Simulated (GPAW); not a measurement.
# Energy from pressure between two volumes: NaI (I4mm, 2 atoms in the cell)

```yaml
crystal:
  lattice:
    - [0.00000, 3.24471, 3.24471]
    - [3.24471, 0.00000, 3.24471]
    - [3.24471, 3.24471, 0.00000]
  atoms:
    - { symbol: Na, position: [0.00771, 0.00771, 0.99229] }
    - { symbol: I, position: [0.50000, 0.50000, 0.50000] }
```

Method of the run: LDA (Perdew-Wang 92), GPAW PAW datasets LDA (gpaw-data 1.0.1) (plane waves; GPAW).

Settings: mode = pw; ecut = 2040 eV; xc = LDA; kpts = 3 3 3; mesh shift (steps) = 0 0 0; occupations.name = fermi-dirac; occupations.width = 0.01 eV; nbands = -6; convergence.density = 1e-05 e/electron; convergence.energy = 1e-05 eV/electron. This cutoff ends a ladder whose last two steps agree within 1 meV/atom.

The second cell is the first with its lattice scaled by 0.98, at the same fractional positions.

The starting cell has typed, rounded lattice constants, without a prior relaxation at this level. Its lattice was rescaled by up to half a per cent. One atom was moved a little off its site on purpose.

| cell | volume (Å³/atom) | pressure (GPa) | F less the first cell's (meV/atom) |
|---|---|---|---|
| first | 34.1606 | -1.34 | 0.00 |
| second | 32.1517 | -0.39 | ? |

### Question
Estimate the energy of the second cell from the pressures, and the bulk modulus between the two volumes.

### Answer
With P = −dF/dV, the trapezoid gives ΔF ≈ −(P₁ + P₂)/2 · ΔV = −(-0.865 GPa) · (-2.0089 Å³) = -10.85 meV/atom (1 eV/Å³ = 160.22 GPa). The modulus at fixed fractional positions is B = −ΔP/Δln V = 16 GPa, a mean over the interval; zero pressure lies outside it, so this is not the modulus at equilibrium. P(V) is curved, so the trapezoid lies high by about |ΔV|³·B·(1 + B′)/(12·V̄²) = 0.30 meV/atom for an assumed B′ = 4, which leaves -11.15 meV/atom. The runs gave -11.18 meV/atom, a miss of 0.03 meV/atom. Cases were kept where this miss is small, so the page shows the method and is no test of it.

Left out of this page: 15 runs of the series outside the window shown, repeating another row's setting, or not comparable.
